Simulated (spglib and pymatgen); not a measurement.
Space group Cmcm (No. 63); a = 4.071 Å, b = 10.003 Å, c = 6.592 Å, α = β = γ = 90.00°

```json
[
 {"atom": "Ho", "site": "4c", "symmetry": "m2m", "x": "0.0000", "y": "0.4289", "z": "0.2500"},
 {"atom": "Ga", "site": "8f", "symmetry": "m..", "x": "0.0000", "y": "0.1454", "z": "0.0545"},
 {"atom": "Ni", "site": "4c", "symmetry": "m2m", "x": "0.0000", "y": "0.7109", "z": "0.2500"}
]
```

Question: Generate every atomic position in the conventional cell.

Answer: 16 atoms, in fractional coordinates:

| atom | x | y | z |
|---|---|---|---|
| Ho | 0.0000 | 0.4289 | 0.2500 |
| Ho | 0.0000 | 0.5711 | 0.7500 |
| Ho | 0.5000 | 0.0711 | 0.7500 |
| Ho | 0.5000 | 0.9289 | 0.2500 |
| Ga | 0.0000 | 0.1454 | 0.0545 |
| Ga | 0.0000 | 0.1454 | 0.4455 |
| Ga | 0.0000 | 0.8546 | 0.5545 |
| Ga | 0.0000 | 0.8546 | 0.9455 |
| Ga | 0.5000 | 0.3546 | 0.5545 |
| Ga | 0.5000 | 0.3546 | 0.9455 |
| Ga | 0.5000 | 0.6454 | 0.0545 |
| Ga | 0.5000 | 0.6454 | 0.4455 |
| Ni | 0.0000 | 0.2891 | 0.7500 |
| Ni | 0.0000 | 0.7109 | 0.2500 |
| Ni | 0.5000 | 0.2109 | 0.2500 |
| Ni | 0.5000 | 0.7891 | 0.7500 |

Coordinates from mp-1025433 of the Materials Project (computed, not measured). Worked out with spglib and pymatgen to 0.01 Å.
